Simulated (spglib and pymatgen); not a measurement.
The cell below is in an arbitrary setting: basis, origin, orientation and order of atoms are not standard.

```
Cs3GeAsSe5
1.0
    3.40853     0.00000    19.74430
   -7.93551     0.00000     0.00000
   -7.93551    -9.84601     0.00000
As Cs Ge Se
4 12 4 20
Direct
  0.27946   0.77290   0.72180
  0.77946   0.68970   0.30500
  0.37866   0.03010   0.22180
  0.87866   0.94690   0.80500
  0.62096   0.18680   0.06420
  0.03716   0.93140   0.56420
  0.99336   0.10140   0.05280
  0.53716   0.53300   0.46260
  0.16476   0.61840   0.47400
  0.66476   0.03960   0.55280
  0.12096   0.78840   0.96260
  0.49336   0.68020   0.97400
  0.84056   0.33970   0.20300
  0.81756   0.50090   0.70300
  0.31756   0.38010   0.32380
  0.34056   0.21890   0.82380
  0.70846   0.85490   0.97260
  0.44966   0.86490   0.55420
  0.94966   0.44650   0.47260
  0.20846   0.27330   0.05420
  0.15136   0.35460   0.85940
  0.80146   0.99140   0.05740
  0.21566   0.05190   0.64730
  0.44246   0.90010   0.14730
  0.94246   0.66790   0.87950
  0.00676   0.36520   0.66740
  0.26356   0.94750   0.14950
  0.65136   0.54660   0.16740
  0.00966   0.50000   0.30360
  0.89456   0.77230   0.37730
  0.30146   0.57940   0.96940
  0.64846   0.13940   0.80360
  0.76356   0.71970   0.87730
  0.85666   0.14040   0.55740
  0.71566   0.81970   0.37950
  0.14846   0.21980   0.22320
  0.35666   0.72840   0.46940
  0.50966   0.58040   0.72320
  0.39456   0.00010   0.64950
  0.50676   0.17320   0.35940
```

**Question.** Determine the space group and list the independent atoms.

**Answer.** Monoclinic, point group 2/m, Pearson symbol mP40; the primitive cell holds 40 atoms. Sites, in one of the equivalent choices of origin:

Space group P2₁/c (No. 14); a = 7.9355 Å, b = 9.8460 Å, c = 20.2566 Å, α = 90.00°, β = 102.91°, γ = 90.00°

```tsv
atom	site	symmetry	x	y	z
Cs	4e	1	0.1579	0.5604	0.2385
Cs	4e	1	0.9142	0.1992	0.0419
Cs	4e	1	0.3834	0.2106	0.4143
Ge	4e	1	0.4252	0.2908	0.1294
As	4e	1	0.6710	0.4584	0.2996
Se	4e	1	0.4816	0.0960	0.0723
Se	4e	1	0.2969	0.2060	0.2224
Se	4e	1	0.2497	0.4598	0.0694
Se	4e	1	0.7108	0.3861	0.1845
Se	4e	1	0.0607	0.8839	0.1366
```

The structure is the DFT-relaxed one (GGA, GGA+U or r2SCAN) of Materials Project entry mp-582708. (spglib and pymatgen; tolerance 0.01 Å.)
